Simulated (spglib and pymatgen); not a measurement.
Simulated powder pattern, Cu Kα1, λ = 1.54056 Å (kinematic, ideal powder, no thermal factors, no anomalous dispersion; the 14 strongest lines at most, above 1 %, up to 2θ = 90°):

```json
[
 {"2θ (°)": "17.20", "I/Imax (%)": "22"},
 {"2θ (°)": "33.99", "I/Imax (%)": "43"},
 {"2θ (°)": "34.80", "I/Imax (%)": "6.4"},
 {"2θ (°)": "35.43", "I/Imax (%)": "100"},
 {"2θ (°)": "44.02", "I/Imax (%)": "58"},
 {"2θ (°)": "47.10", "I/Imax (%)": "34"},
 {"2θ (°)": "49.43", "I/Imax (%)": "17"},
 {"2θ (°)": "56.75", "I/Imax (%)": "19"},
 {"2θ (°)": "62.80", "I/Imax (%)": "15"},
 {"2θ (°)": "64.01", "I/Imax (%)": "18"},
 {"2θ (°)": "68.32", "I/Imax (%)": "13"},
 {"2θ (°)": "75.34", "I/Imax (%)": "21"},
 {"2θ (°)": "83.17", "I/Imax (%)": "12"},
 {"2θ (°)": "89.79", "I/Imax (%)": "15"}
]
```

**Question.** To which candidate does the pattern belong?
(A) Y(SiRh)2, I4/mmm (No. 139), a = b = 4.0413 Å, c = 9.9583 Å, α = β = γ = 90.00°
(B) YGeRh, Pnma (No. 62), a = 6.9224 Å, b = 4.2939 Å, c = 7.5626 Å, α = β = γ = 90.00°
(C) Y(CoGe)2, I4/mmm (No. 139), a = b = 3.9308 Å, c = 10.0510 Å, α = β = γ = 90.00°
(D) Y(GeRh)2, I4/mmm (No. 139), a = b = 4.1110 Å, c = 10.3030 Å, α = β = γ = 90.00°

**Answer.** D, Y(GeRh)2, I4/mmm (No. 139), a = b = 4.1110 Å, c = 10.3030 Å, α = β = γ = 90.00°

Other candidates: Y(CoGe)2, DFT-relaxed, Materials Project mp-4908; Y(SiRh)2, DFT-relaxed, Materials Project mp-3441; YGeRh, DFT-relaxed, Materials Project mp-1095465.

Coordinates from mp-4889 of the Materials Project (computed, not measured). (spglib and pymatgen; tolerance 0.01 Å.)
